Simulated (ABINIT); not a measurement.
ABINIT run on Na₂S (P1, 3 atoms in the cell): self-consistent single point.

Method of the run: PBE, norm-conserving pseudopotentials (PseudoDojo nc-sr-05 PBE standard) (plane waves; ABINIT).

The change in words: atoms moved at random. Reference geometry:
```
CELL_PARAMETERS angstrom
      0.00000     3.33213     3.33213
      3.33213     0.00000     3.33213
      3.33213     3.33213     0.00000
ATOMIC_POSITIONS crystal
  Na 0.25000 0.25000 0.25000
  Na 0.75000 0.75000 0.75000
  S  0.00000 0.00000 0.00000
```

Reference input (self-consistent single point, DFT, PBE, plane waves, norm-conserving pseudopotentials (PseudoDojo nc-sr-05 PBE standard)): pseudos = [Na.upf, S.upf]; ecut = 44 Ha; occopt = 3; tsmear = 0.02 eV; ngkpt = 6 6 6; nshiftk = 1; shiftk = 0 0 0; potentials = PseudoDojo nc-sr-05 PBE standard; nband = 17; kptopt = 1; nstep = 60; tolvrs = 1e-10. This run's input differs from it in these lines:

```diff
@@ -7,3 +7,3 @@
          3.3321300000    0.0000000000    3.3321300000
-         3.3321300000    3.3321300000   -0.0000000000
+         3.3321300000    3.3321300000    0.0000000000
 natom 3
@@ -13,5 +13,5 @@
 xred
-         0.2500000000    0.2500000000    0.2500000000
-         0.7500000000    0.7500000000    0.7500000000
-         0.0000000000    0.0000000000    0.0000000000
+         0.2567510000    0.2460320000    0.2450750000
+         0.7422010000    0.7543370000    0.7538840000
+         0.0010480000    0.9996320000    0.0010410000
 ecut 44
```

Output, abridged:

```
--- !BeginCycle
solver: {iscf: 7, nstep: 60, nline: 4, wfoptalg: 0, }
tolerances: {tolvrs: 1.00E-10, }
...

     iter   Etot(hartree)      deltaE(h)  residm     vres2
 ETOT  1  -102.39151691187    -1.024E+02 5.336E-01 5.696E+02
 ETOT  2  -102.54330397930    -1.518E-01 2.306E-02 6.998E+01
 ETOT  3  -102.55034486411    -7.041E-03 2.152E-03 4.765E-01
 ETOT  4  -102.55036425935    -1.940E-05 6.990E-04 2.146E-02
 ETOT  5  -102.55036533462    -1.075E-06 1.606E-03 4.215E-03
   [... 3 lines left out ...]
 ETOT  9  -102.55036551846    -8.515E-11 2.262E-05 5.462E-08
 ETOT 10  -102.55036551846    -4.519E-12 5.442E-06 1.803E-09
 ETOT 11  -102.55036551846    -2.998E-12 3.962E-06 1.428E-10
 ETOT 12  -102.55036551846     3.311E-12 5.279E-06 1.677E-11
 At SCF step   12       vres2   =  1.68E-11 < tolvrs=  1.00E-10 =>converged.

 Cartesian components of stress tensor (hartree/bohr^3)
  sigma(1 1)=  3.63919542E-05  sigma(3 2)= -3.34857371E-06
  sigma(2 2)=  3.67727285E-05  sigma(3 1)=  1.15365283E-06
  sigma(3 3)=  3.67404680E-05  sigma(2 1)=  1.23210232E-06

 ----iterations are completed or convergence reached----

 reduced coordinates (array xred) for    3 atoms
       0.256751000000      0.246032000000      0.245075000000
       0.742201000000      0.754337000000      0.753884000000
       0.001048000000      0.999632000000      0.001041000000
 cartesian forces (eV/Angstrom) at end:
    1      0.06951910948735    -0.01459209831954    -0.02405434539037
    2     -0.06389843613666     0.03868357330685     0.03358814642706
   [... lines left out ...]
 Fermi (or HOMO) energy (hartree) =   0.02451   Average Vxc (hartree)=  -0.27940
 Fermi (or HOMO) energy (eV) =   0.66695   Average Vxc (eV)=  -7.60282
   [... lines left out ...]
total_energy        : -1.02550365518460E+02
total_energy_eV     : -2.79053736110613E+03
band_energy         : -1.80228082534644E+01
...

-Cartesian components of stress tensor (GPa)         [Pressure= -1.0778E+00 GPa]
- sigma(1 1)=  1.07068808E+00  sigma(3 2)= -9.85184232E-02
- sigma(2 2)=  1.08189084E+00  sigma(3 1)=  3.39416323E-02
- sigma(3 3)=  1.08094171E+00  sigma(2 1)=  3.62496957E-02

 Calculation completed.
```

The run converged in 12 iterations. Against the reference run the free energy hardly moves (within 1 meV/atom), the pressure hardly changes (-1.09 to -1.08 GPa), the largest force goes from 0.000 to 0.082 eV/Å and the gap on the mesh goes from 2.306 to 2.286 eV.

The starting cell has typed, rounded lattice constants, without a prior relaxation at this level. Its lattice was rescaled by a random factor within 2.5 % of one. For this run, on top of that: atoms moved at random.

Cost on one core of a shared machine: roughly 6 min.
